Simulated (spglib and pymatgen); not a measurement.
Simulated powder pattern, Fe Kα, λ = 1.93735 Å (kinematic, ideal powder, no thermal factors, no anomalous dispersion; the 14 strongest lines at most, above 1 %, up to 2θ = 90°):

```tsv
2θ (°)	I/Imax (%)
12.66	100
23.20	7.1
26.41	13
30.30	4.5
32.96	14
39.30	16
39.99	37
45.48	4.2
47.17	4.2
49.87	9.6
53.38	4.3
61.68	5.3
64.58	5.4
71.71	5.9
```

To which candidate does the pattern belong?
A) K3Cu2P4HO14, P-1 (No. 2), a = 5.2618 Å, b = 5.5209 Å, c = 12.6913 Å, α = 90.60°, β = 100.44°, γ = 117.17°
B) NiPH6NO5, Pmn2₁ (No. 31), a = 5.5412 Å, b = 8.7973 Å, c = 4.6966 Å, α = β = γ = 90.00°
C) CuPH6NO5, Pmn2₁ (No. 31), a = 5.7609 Å, b = 8.7854 Å, c = 4.8416 Å, α = β = γ = 90.00°
D) NaPH3NO3, P6₃ (No. 173), a = b = 5.8063 Å, c = 6.1410 Å, α = β = 90.00°, γ = 120.00°

C, CuPH6NO5, Pmn2₁ (No. 31), a = 5.7609 Å, b = 8.7854 Å, c = 4.8416 Å, α = β = γ = 90.00°

Other candidates: K3Cu2P4HO14, DFT-relaxed, Materials Project mp-695887; NiPH6NO5, DFT-relaxed, Materials Project mp-735535; NaPH3NO3, DFT-relaxed, Materials Project mp-632684.

The structure is the DFT-relaxed one (GGA, GGA+U or r2SCAN) of Materials Project entry mp-510292. By spglib and pymatgen, symprec 0.01 Å.
